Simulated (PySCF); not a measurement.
Gas-phase reaction: 4 H2CSiH2 + CH4 ⇌ 2 Si2H6 + C5H8 (cyclic)

Computed with PySCF and rigid-rotor harmonic-oscillator thermochemistry at 1 bar. † marks an energy on the PBE0/def2-TZVP geometry and frequencies; other levels use their own. 6-31G* has spherical d functions here. All species are closed-shell singlets. H2CSiH2: computed as isolated molecules; such fragments, hydroxides, amides, oligomers or adducts are transient or little studied in the gas.

```json
[
 {"level": "HF/6-31G*", "ΔH°(298 K), kJ": "-623"},
 {"level": "HF/def2-TZVP†", "ΔH°(298 K), kJ": "-572"},
 {"level": "PBE/def2-SVP", "ΔH°(298 K), kJ": "___"},
 {"level": "PBE0/def2-SVP†", "ΔH°(298 K), kJ": "-598"},
 {"level": "r2SCAN/def2-TZVP†", "ΔH°(298 K), kJ": "___"},
 {"level": "LDA/def2-TZVP†", "ΔH°(298 K), kJ": "-583"},
 {"level": "ωB97X-V/def2-TZVP†", "ΔH°(298 K), kJ": "___"}
]
```

Question: Complete the blanks.

Answer: 
- PBE/def2-SVP, ΔH°(298 K), kJ: -551
- r2SCAN/def2-TZVP†, ΔH°(298 K), kJ: -522
- ωB97X-V/def2-TZVP†, ΔH°(298 K), kJ: -586
